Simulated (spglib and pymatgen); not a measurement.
Simulated powder pattern, Co Kα, λ = 1.79026 Å (kinematic, ideal powder, no thermal factors, no anomalous dispersion; the 14 strongest lines at most, above 1 %, up to 2θ = 90°):

```
2θ (°)  I/Imax (%)
------  ----------
32.19           56
38.52          9.9
39.91          100
44.60           31
48.60           97
49.13           65
55.57           17
63.44           12
65.33           18
69.14           15
79.38           28
79.54           28
82.57           11
89.40           25
```

**Question.** Pick the candidate that matches the pattern.
A) NbAs, I4₁md (No. 109), a = b = 3.4665 Å, c = 11.8101 Å, α = β = γ = 90.00°
B) Nb3Si2, P4/mbm (No. 127), a = b = 6.7456 Å, c = 3.5214 Å, α = β = γ = 90.00°
C) Nb3B4, Immm (No. 71), a = 3.1553 Å, b = 3.3168 Å, c = 14.1552 Å, α = β = γ = 90.00°
D) NbSi2, P6₂22 (No. 180), a = b = 4.8062 Å, c = 6.5864 Å, α = β = 90.00°, γ = 120.00°

**Answer.** C, Nb3B4, Immm (No. 71), a = 3.1553 Å, b = 3.3168 Å, c = 14.1552 Å, α = β = γ = 90.00°

Other candidates: NbSi2, DFT-relaxed, Materials Project mp-2478; NbAs, DFT-relaxed, Materials Project mp-2059; Nb3Si2, DFT-relaxed, Materials Project mp-1078996.

The structure is the DFT-relaxed one (GGA, GGA+U or r2SCAN) of Materials Project entry mp-10255. By spglib and pymatgen, symprec 0.01 Å.
